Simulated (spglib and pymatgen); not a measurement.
Simulated powder pattern, Cu Kα, λ = 1.54184 Å (kinematic, ideal powder, no thermal factors, no anomalous dispersion; the 14 strongest lines at most, above 1 %, up to 2θ = 90°):

```tsv
2θ (°)	I/Imax (%)
14.77	34
20.09	59
20.20	74
21.56	100
24.33	59
26.48	33
27.54	51
30.34	42
31.75	67
32.72	32
34.26	38
37.71	54
42.46	34
44.72	30
```

Problem. Pick the candidate that matches the pattern.
A. Cs5Nb2S4Cl9, Immm (No. 71), a = 7.3173 Å, b = 10.4701 Å, c = 16.4923 Å, α = β = γ = 90.00°
B. Nb2Tl5S4Cl9, Immm (No. 71), a = 7.2131 Å, b = 9.7973 Å, c = 15.9329 Å, α = β = γ = 90.00°
C. Cs5Nb2S4Br9, Immm (No. 71), a = 7.7173 Å, b = 11.2357 Å, c = 16.9846 Å, α = β = γ = 90.00°

Solution. A, Cs5Nb2S4Cl9, Immm (No. 71), a = 7.3173 Å, b = 10.4701 Å, c = 16.4923 Å, α = β = γ = 90.00°

Other candidates: Nb2Tl5S4Cl9, DFT-relaxed, Materials Project mp-555900; Cs5Nb2S4Br9, DFT-relaxed, Materials Project mp-556239.

Coordinates from mp-621112 of the Materials Project (computed, not measured). By spglib and pymatgen, symprec 0.01 Å.
